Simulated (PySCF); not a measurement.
Gas-phase reaction: YF₃ + 3 Cl₂ ⇌ YCl₃ + 3 ClF

Energies from PySCF (xtb for GFN2), thermal terms from the rigid-rotor harmonic-oscillator model, ideal gas at 1 bar. † marks an energy on the PBE0/def2-TZVP geometry and frequencies; other levels use their own. MP2 and CCSD(T) freeze the core. All species are closed-shell singlets. Y: scalar-relativistic def2 core potential, no spin-orbit coupling. MP2 isn't extrapolated to the basis-set limit; its ΔH°(298 K) is 377.6 kJ in def2-SVP and 385.5 kJ in def2-TZVPP. CCSD(T) isn't extrapolated to the basis-set limit; its ΔH°(298 K) is 365.1 kJ in def2-SVP and 362.8 kJ in def2-TZVPP. The harmonic model lacks anharmonicity and excited electronic states, which grow with temperature; levels with a mode under 35 cm⁻¹ are left out. Soft modes under 120 cm⁻¹ make the harmonic entropy rough for YF₃, YCl₃. Warning, point group unlike the PBE0 one: YCl₃, YF₃ (GFN2-xTB).

```tsv
level	ΔE electronic, kJ	ΔH°(298 K), kJ	ΔS°(298 K), J/K	ΔG°(1600 K), kJ
CCSD(T)/def2-TZVPP†	362	363	18	335
GFN2-xTB	357	357	20	327
MP2/def2-SVP†	377	378	18	350
LDA/def2-TZVP†	386	387	18	359
ωB97X-V/def2-TZVP†	365	366	18	339
```
ΔH° is lowest at GFN2-xTB and highest at LDA/def2-TZVP†. No reference value is set beside these.
